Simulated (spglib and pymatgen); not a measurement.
Simulated powder pattern, Fe Kα, λ = 1.93735 Å (kinematic, ideal powder, no thermal factors, no anomalous dispersion; the 14 strongest lines at most, above 1 %, up to 2θ = 90°):

```csv
2θ (°),I/Imax (%)
33.60,86
34.66,39
35.55,97
37.78,34
39.79,100
46.57,20
57.59,36
58.39,26
59.32,20
59.39,51
61.44,55
64.34,25
64.68,60
73.88,34
```

**Question.** Pick the candidate that matches the pattern.
A. CdSe, F-43m (No. 216), a = b = c = 6.1405 Å, α = β = γ = 90.00°
B. CuSe, Cmcm (No. 63), a = 3.9106 Å, b = 7.0347 Å, c = 17.0809 Å, α = β = γ = 90.00°
C. PtSe2, P-3m1 (No. 164), a = b = 3.7173 Å, c = 5.8201 Å, α = β = 90.00°, γ = 120.00°
D. CuI, P4/nmm, origin choice 1 (No. 129), a = b = 4.0902 Å, c = 6.5515 Å, α = β = γ = 90.00°

**Answer.** B, CuSe, Cmcm (No. 63), a = 3.9106 Å, b = 7.0347 Å, c = 17.0809 Å, α = β = γ = 90.00°

Other candidates: CuI, DFT-relaxed, Materials Project mp-22863; CdSe, DFT-relaxed, Materials Project mp-2691; PtSe2, DFT-relaxed, Materials Project mp-1115.

Structure: Materials Project mp-571486, relaxed with DFT. Analysis: spglib and pymatgen, 0.01 Å.
